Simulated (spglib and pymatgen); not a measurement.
Film: Y2GeRh3, R-3m, hexagonal axes (No. 166), a = b = 5.5772 Å, c = 11.8185 Å, α = β = 90.00°, γ = 120.00°.

Substrate: Pt, Fm-3m (No. 225), a = b = c = 3.9432 Å, α = β = γ = 90.00°; face (110).

Q: How well do low-index faces of Y2GeRh3 match Pt (110)? Give a small common cell within about 3 % in length and 1 % in angle.

A: One answer among several that fit: lattice matching after Zur and McGill, cells up to 250 Å², about 3 % in length and 1 % in angle, strain as put on the film; geometry alone, chemistry at the interface ignored.

```tsv
film face	film meshes	substrate meshes	area (Å²)	side 1 (Å)	side 2 (Å)	angle (°)	strain 1 (%)	strain 2 (%)
(001)	4	10	109.9	5.58	19.72	90.0	-0.0	+2.0
(100)	1	6	66.0	5.58	11.83	90.0	-0.0	+0.1
(110)	4	14	153.9	9.66	16.26	78.6	-0.0	+1.1
(012)	6	16	175.9	11.15	16.73	70.5	-0.0	+2.9
```

Pt: Structure: Materials Project mp-126, relaxed with DFT.

Structure: Materials Project mp-10214, relaxed with DFT. (spglib and pymatgen; tolerance 0.01 Å.)
